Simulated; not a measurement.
DFT, PBE, plane waves, its soft PAW files of 3 December: Al(100) slab of 8 layers, 1x1, C adatom, atoms displaced (Al8C), unrelaxed, 9 atoms. Basis and mesh were picked for this test and aren't claimed converged.

| Quantity | Result |
|---|---|
| cell | 2.86, 2.86, 35.77 Å; 90, 90, 90° |
| distance to the nearest atom | 2.02 to 2.83 Å |
| task | single point |
| k mesh | 8×8×1 |
| hamiltonian.xc | pbe |
| kind of files | paw |
| scf.occupations.method | gaussian |
| scf.occupations.width | 0.2 eV |
| output.forces | true |
| binding of workers (--pin) | off |
| k-point pools (--kpoint-pools) | 1 |
| memory maximum (--max-ram) | 8GiB |
| accuracy | medium (default) |
| basis.precision | auto (default) |
| basis.xc_grid | 2 (default) |
| scf.eigensolver.kind | auto (default) |
| scf.convergence.dr2_threshold | 1e-07 (default) |
| scf.lower_state_search | light (default) |
| k-points after symmetry | 34 |
| bands at the start | 23 |
| electrons | 28 |
| plane waves at Γ | 5739 |
| cutoff (eV) | 420 |
| FFT grid | 20×20×240 |
| symmetry operations | 1 |

Settings of this run: scf.mixing.algorithm = auto, scf.mixing.preconditioner = kerker_dos, scf.algorithm = auto; 4 threads.

```tsv
iteration	dr2 (eV)	Hψ
1	2.53e1	5059
2	3.00e1	1811
3	2.55e0	1523
4	5.09e-1	1023
5	1.74e-1	731
6	2.13e-1	795
7	1.44e-1	721
8	3.86e-2	734
9	2.57e-2	914
10	2.86e-2	758
11	1.24e-2	735
12	1.82e-2	884
13	4.30e-3	727
14	4.62e-3	761
15	1.26e-2	738
16	5.37e-3	726
17	1.90e-3	732
18	5.96e-3	736
19	1.92e-3	732
20	2.08e-3	726
21	2.02e-3	710
22	9.92e-4	712
23	2.73e-4	716
24	4.75e-5	764
25	1.80e-5	971
26	2.77e-6	723
27	1.86e-6	863
28	8.53e-7	784
29	6.89e-7	894
30	6.98e-7	788
31	3.19e-7	734
32	3.33e-7	750
33	1.31e-8	2649
```

It converged after 33 SCF iterations (all cycles of the run, searches included).

Which change of one setting makes this cycle converge in far fewer steps?

One answer among several that fit: scf.mixing.preconditioner = auto (default) (9 SCF iterations (all cycles of the run, searches included)) or scf.mixing.preconditioner = ldos (9 SCF iterations (all cycles of the run, searches included)), all else kept. The other changes of this size gave: scf.mixing.preconditioner = local_kerker (17); scf.mixing.preconditioner = none (29); scf.mixing.preconditioner = kerker (35). The first change moves the result by: energy under 0.001 meV/atom, forces (largest component) 0.033 meV/Å. Counts are of single runs.

Keys are those of the program.
